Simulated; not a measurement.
**Si (diamond structure), cut as (111) film, 6 layers, monofluoride, F-ended, Si6F2: energy against strain**

Calculation: PBE (plane waves to 420 eV, PAW).

Model cells with vacuum, atoms relaxed in the symmetry of the start, in-plane lattice strained and held; no spin polarisation, no spin-orbit coupling. Energies count from the lowest member. All 6 runs at hand. Cells whose bonds changed on relaxing are not counted.

```csv
strain ε (%),energy (meV/atom),fit,residual
-4.0,45.7,45.4,0.3
-2.0,13.6,14.2,-0.6
-1.0,4.6,4.9,-0.3
1.0,0.0,-0.8,0.8
4.0,22.4,22.6,-0.2
```

Least squares on these 5 rows with a + b·ε + c·ε² gives a = -0.04802, b = -2.844, c = 2.128; the standard error (residuals over rows less coefficients) is 0.76 meV/atom. The parabola has its minimum at ε = 0.7 %.

**Question.** One run of the series is withheld: strain ε (%) 2.0. What does the fit predict for it, and what does the run give?

**Answer.** The fit gives 2.8 meV/atom; the run gives 3.8 meV/atom. The fit is low by 1.0 meV/atom, within twice its standard error.
